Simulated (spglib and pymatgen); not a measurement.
Nd₅Zr₃(Ni₄As₃)₄: a form to analyse

Nd5Zr3(Ni4As3)4: hexagonal, a = 12.8374 Å, b = 12.8374 Å, c = 4.0023 Å, α = 90.00°, β = 90.00°, γ = 120.00°.

Q: Give the spacings of the planes (1 -1 3) and (032) and the angle between them.

A: d(1 -1 3) = 1.325 Å, d(032) = 1.761 Å, angle between normals 32.3°; both lie in the zone [-11 -2 3].

Q: Give the spacings of the planes (3 3 -1) and (1 -1 1) and the angle between them.

A: d(3 3 -1) = 1.887 Å, d(1 -1 1) = 3.766 Å, angle between normals 116.3°; both lie in the zone [1 -2 -3].

Q: Give the spacings of the planes (3 0 -1) and (1 0 -1) and the angle between them.

A: d(3 0 -1) = 2.719 Å, d(1 0 -1) = 3.766 Å, angle between normals 27.4°; both lie in the zone [010].

Structure: Materials Project mp-1202368, relaxed with DFT. Worked out with spglib and pymatgen to 0.01 Å.
